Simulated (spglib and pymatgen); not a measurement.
## Ba(PRu)2 in I4/mmm

Space group I4/mmm (No. 139); a = 4.0367 Å, b = 4.0367 Å, c = 12.3093 Å, α = 90.00°, β = 90.00°, γ = 90.00°

| atom | site | symmetry | x | y | z |
|---|---|---|---|---|---|
| Ba | 2a | 4/mmm | 0.0000 | 0.0000 | 0.0000 |
| P | 4e | 4mm | 0.0000 | 0.0000 | 0.3418 |
| Ru | 4d | -4m2 | 0.0000 | 0.5000 | 0.2500 |

Problem. Do the factor-group analysis of the Γ-point phonons.

Solution. Point group 4/mmm, 5 atoms in the primitive cell, 15 modes. Γ = A1g + B1g + 2Eg + 3A2u + 3Eu. Acoustic: A2u + Eu. IR active: 2A2u + 2Eu. Raman active: A1g + B1g + 2Eg. Silent: none. (Labels as in phonopy's character tables, standard setting.)

Structure: Materials Project mp-4484, relaxed with DFT. By spglib and pymatgen, symprec 0.01 Å.
